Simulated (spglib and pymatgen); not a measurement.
```cif
data_O18Pr6Re4
_chemical_formula_sum 'Pr6 Re4 O18'
_space_group_name_H-M_alt 'P-1'
_space_group_IT_number 2
_space_group_name_Hall '-P 1'
_cell_length_a 5.64193
_cell_length_b 6.83209
_cell_length_c 11.09075
_cell_angle_alpha 77.164
_cell_angle_beta 75.472
_cell_angle_gamma 68.915
loop_
_atom_site_label
_atom_site_type_symbol
_atom_site_symmetry_multiplicity
_atom_site_Wyckoff_symbol
_atom_site_fract_x
_atom_site_fract_y
_atom_site_fract_z
_atom_site_occupancy
Pr1 Pr 2 i 0.00270 0.22560 0.27030 1
Pr2 Pr 2 i 0.22330 0.16230 0.88270 1
Pr3 Pr 2 i 0.28370 0.59370 0.37960 1
Re1 Re 2 i 0.51040 0.38850 0.09140 1
Re2 Re 2 i 0.35620 0.12200 0.57120 1
O1 O 2 i 0.30190 0.41820 0.59120 1
O2 O 2 i 0.58800 0.06030 0.68670 1
O3 O 2 i 0.85750 0.18830 0.06390 1
O4 O 2 i 0.38680 0.17050 0.07260 1
O5 O 2 i 0.06340 0.11330 0.71160 1
O6 O 2 i 0.17620 0.51280 0.18970 1
O7 O 2 i 0.11100 0.25420 0.46120 1
O8 O 2 i 0.64100 0.52360 0.18370 1
O9 O 2 i 0.62350 0.18340 0.41980 1
```

Problem. Do the factor-group analysis of the Γ-point phonons.

Solution. Point group -1, 28 atoms in the primitive cell, 84 modes. Γ = 42Ag + 42Au. Acoustic: 3Au. IR active: 39Au. Raman active: 42Ag. Silent: none. (Labels as in phonopy's character tables, standard setting.)

Problem. Can this crystal be polar, piezoelectric or chiral, and how many independent tensor components has it?

Solution. 
- Point group: -1
- Centre of inversion: yes
- Chiral (Sohncke) group: no
- Spontaneous polarisation: forbidden
- Dielectric tensor: 6 independent; non-zero ε11, ε22, ε33, ε23, ε13, ε12
- Piezoelectric tensor: all zero
- Elastic tensor: 21 independent; non-zero C11, C12, C13, C14, C15, C16, C22, C23, C24, C25, C26, C33, C34, C35, C36, C44, C45, C46, C55, C56, C66

(Cartesian frame: a along x, b in the xy plane; Voigt indices.)

The structure is the DFT-relaxed one (GGA, GGA+U or r2SCAN) of Materials Project entry mp-1209784. Analysis: spglib and pymatgen, 0.01 Å.
